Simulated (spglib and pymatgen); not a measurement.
**SrPdF$_{4}$ in I4/mcm**

Space group I4/mcm (No. 140); a = b = 5.8322 Å, c = 10.6638 Å, α = β = γ = 90.00°

| atom | site | symmetry | x | y | z |
|---|---|---|---|---|---|
| Sr | 4a | 422 | 0.0000 | 0.0000 | 0.2500 |
| Pd | 4d | m.mm | 0.0000 | 0.5000 | 0.0000 |
| F | 16l | ..m | 0.3304 | 0.1696 | 0.1323 |

**Question.** Describe the stacking of atomic layers parallel to (100) and the surface mesh of an ideal cut.

**Answer.** Surface mesh 5.832 Å × 10.664 Å, angle 90.0°, area 62.19 Å². The stacking repeats (up to a lateral shift) every 2.916 Å. Layers (atoms within 0.1 Å grouped), per mesh:

```csv
layer,height (Å),atoms,formal charge,gap to next (Å)
1,0.00,Pd2 Sr2,+8,0.99
2,0.99,F4,-4,0.94
3,1.93,F4,-4,0.99
```

With formal charges Sr +2, Pd +2, F -1: the layers are charged, but a repeat unit that starts at layer 3 has no dipole, Tasker type II (non-polar for that cut).

Coordinates from mp-12622 of the Materials Project (computed, not measured). Worked out with spglib and pymatgen to 0.01 Å.
